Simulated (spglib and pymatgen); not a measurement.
# K$_{2}$PbO$_{3}$ in P6₃/mcm

Space group P6₃/mcm (No. 193); a = 6.0230 Å, b = 6.0230 Å, c = 12.4171 Å, α = 90.00°, β = 90.00°, γ = 120.00°

| atom | site | symmetry | x | y | z |
|---|---|---|---|---|---|
| K | 6g | m2m | 0.3119 | 0.3119 | 0.2500 |
| K | 2b | -3.m | 0.0000 | 0.0000 | 0.0000 |
| Pb | 4d | 3.2 | 0.3333 | 0.6667 | 0.0000 |
| O | 12k | ..m | 0.6140 | 0.6140 | 0.1001 |

Task: How many optical modes are there at Γ, of which symmetry, and which show in IR and Raman spectra?

Result: Point group 6/mmm, 24 atoms in the primitive cell, 72 modes. Γ = 3A1g + 3A2g + 2B1g + 3B2g + 5E1g + 6E2g + A1u + 5A2u + 5B1u + 2B2u + 7E1u + 6E2u. Acoustic: A2u + E1u. IR active: 4A2u + 6E1u. Raman active: 3A1g + 5E1g + 6E2g. Silent: 3A2g + 2B1g + 3B2g + A1u + 5B1u + 2B2u + 6E2u. (Labels as in phonopy's character tables, standard setting.)

Coordinates from mp-561277 of the Materials Project (computed, not measured). Worked out with spglib and pymatgen to 0.01 Å.
